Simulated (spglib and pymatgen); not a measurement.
# FeMoP: a form to analyse

```yaml
crystal:
  lattice:
    - [5.88436, 0.00000, 0.00000]
    - [0.00000, 3.62898, 0.00000]
    - [0.00000, 0.00000, 6.67892]
  atoms:
    - { symbol: Fe, position: [0.36076, 0.25000, 0.06273] }
    - { symbol: Fe, position: [0.63924, 0.75000, 0.93727] }
    - { symbol: Fe, position: [0.13924, 0.75000, 0.56273] }
    - { symbol: Fe, position: [0.86076, 0.25000, 0.43727] }
    - { symbol: Mo, position: [0.47317, 0.25000, 0.67270] }
    - { symbol: Mo, position: [0.52683, 0.75000, 0.32730] }
    - { symbol: Mo, position: [0.02683, 0.75000, 0.17270] }
    - { symbol: Mo, position: [0.97317, 0.25000, 0.82730] }
    - { symbol: P, position: [0.72931, 0.25000, 0.11945] }
    - { symbol: P, position: [0.27069, 0.75000, 0.88055] }
    - { symbol: P, position: [0.77069, 0.75000, 0.61945] }
    - { symbol: P, position: [0.22931, 0.25000, 0.38055] }
```

Give the reciprocal lattice vectors (with 2π) and the volume of the Brillouin zone.

rows in 1/Å:
```
1.0678  0.0000  0.0000
0.0000  1.7314  0.0000
0.0000  0.0000  0.9407
```

Zone volume 1.739 Å⁻³.

Reduce the Γ-centred 4×6×4 Monkhorst–Pack mesh by symmetry and time reversal: how many points are left?

36 of 96.

Structure: Materials Project mp-1102843, relaxed with DFT. Analysis: spglib and pymatgen, 0.01 Å.
